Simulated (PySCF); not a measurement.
Gas-phase reaction: H3SiPH2 + H2 = PH3 + SiH4

Energies from PySCF (xtb for GFN2), thermal terms from the rigid-rotor harmonic-oscillator model, ideal gas at 1 bar. † marks an energy on the PBE0/def2-TZVP geometry and frequencies; other levels use their own. CCSD(T) freezes the core. All species are closed-shell singlets. CCSD(T) isn't extrapolated to the basis-set limit; its ΔH°(298 K) is -14.6 kJ in def2-SVP and -0.6 kJ in def2-TZVPP. The harmonic model lacks anharmonicity and excited electronic states, which grow with temperature; levels with a mode under 35 cm⁻¹ are left out. Internal rotation in H3SiPH2 is treated as a harmonic vibration of one conformer, which makes the entropy rough.

ΔH° and ΔS° at 298 K: BLYP/def2-TZVP† -4 kJ, 5 J/K; CCSD(T)/def2-SVP† -15 kJ, 5 J/K; GFN2-xTB -48 kJ, 1 J/K.

Task: With the heat capacities included, give log10 K (1 bar) at 500, 800, 1400, 2000, 2500 K from BLYP/def2-TZVP†, CCSD(T)/def2-SVP†, GFN2-xTB.

Result: 
```csv
T (K),BLYP/def2-TZVP†,CCSD(T)/def2-SVP†,GFN2-xTB
500,0.6,1.7,4.9
800,0.2,0.8,2.8
1400,-0.3,0.1,1.2
2000,-0.5,-0.2,0.4
2500,-0.6,-0.4,0.1
```
